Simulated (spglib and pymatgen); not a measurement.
## Sm2Si3Pt: a form to analyse

Consider the following.

```yaml
crystal:
  lattice:
    - [-2.03319, 2.09820, 7.11587]
    - [2.03319, -2.09820, 7.11587]
    - [2.03319, 2.09820, -7.11587]
  atoms:
    - { symbol: Sm, position: [0.12801, 0.12801, 0.00000] }
    - { symbol: Sm, position: [0.37246, 0.87246, 0.50000] }
    - { symbol: Si, position: [0.70543, 0.70543, 0.00000] }
    - { symbol: Si, position: [0.54026, 0.54026, 0.00000] }
    - { symbol: Si, position: [0.79443, 0.29443, 0.50000] }
    - { symbol: Pt, position: [0.95941, 0.45941, 0.50000] }
```

### Question
Reduce this cell to its standard setting and name the space group.

### Answer
Orthorhombic, point group mm2, Pearson symbol oI12; the primitive cell holds 6 atoms. Sites, in one of the equivalent choices of origin:

Space group Imm2 (No. 44); a = 4.066 Å, b = 4.196 Å, c = 14.232 Å, α = β = γ = 90.00°

```csv
atom,site,symmetry,x,y,z
Sm,2a,mm2,0.0000,0.0000,0.8720
Sm,2b,mm2,0.0000,0.5000,0.1275
Si,2a,mm2,0.0000,0.0000,0.2946
Si,2a,mm2,0.0000,0.0000,0.4597
Si,2b,mm2,0.5000,0.0000,0.2056
Pt,2b,mm2,0.5000,0.0000,0.0406
```

The structure is the DFT-relaxed one (GGA, GGA+U or r2SCAN) of Materials Project entry mp-1219183. Analysis: spglib and pymatgen, 0.01 Å.
